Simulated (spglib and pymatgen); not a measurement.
An unreduced description of a crystal follows.

```cif
data_Co9V2W
_chemical_formula_sum 'Co9 V2 W1'
_space_group_name_H-M_alt 'P 1'
_space_group_IT_number 1
_cell_length_a 8.39862
_cell_length_b 12.50707
_cell_length_c 6.73741
_cell_angle_alpha 21.847
_cell_angle_beta 36.659
_cell_angle_gamma 30.200
loop_
_space_group_symop_operation_xyz
  'x, y, z'
loop_
_atom_site_label
_atom_site_type_symbol
_atom_site_fract_x
_atom_site_fract_y
_atom_site_fract_z
_atom_site_occupancy
Co1 Co 0.92515 0.50762 0.13281 1
Co2 Co 0.70923 0.45190 0.12557 1
Co3 Co 0.92515 0.02005 0.10795 1
Co4 Co 0.43758 0.50762 0.62038 1
Co5 Co 0.48834 0.40927 0.10478 1
Co6 Co 0.48834 0.89367 0.13598 1
Co7 Co 0.20403 0.95709 0.62038 1
Co8 Co 0.97274 0.40927 0.62038 1
Co9 Co 0.70923 0.95709 0.11518 1
V1 V 0.20648 0.45739 0.62038 1
V2 V 0.98866 0.89303 0.62038 1
W1 W 0.42607 0.01820 0.62038 1
```

**Question.** Reduce this cell to its standard setting and name the space group.

**Answer.** Trigonal, point group 3m, Pearson symbol hR12; the primitive cell holds 12 atoms. Sites, in one of the equivalent choices of origin:

Space group R3m, hexagonal axes (No. 160); a = b = 5.014 Å, c = 18.251 Å, α = β = 90.00°, γ = 120.00°

| atom | site | symmetry | x | y | z |
|---|---|---|---|---|---|
| V | 3a | 3m | 0.0000 | 0.0000 | 0.7819 |
| V | 3a | 3m | 0.0000 | 0.0000 | 0.9997 |
| Co | 9b | .m | 0.1719 | 0.3437 | 0.1097 |
| Co | 9b | .m | 0.0083 | 0.5041 | 0.2225 |
| Co | 9b | .m | 0.5017 | 0.0035 | 0.0007 |
| W | 3a | 3m | 0.0000 | 0.0000 | 0.2193 |

Coordinates from mp-1216765 of the Materials Project (computed, not measured). (spglib and pymatgen; tolerance 0.01 Å.)
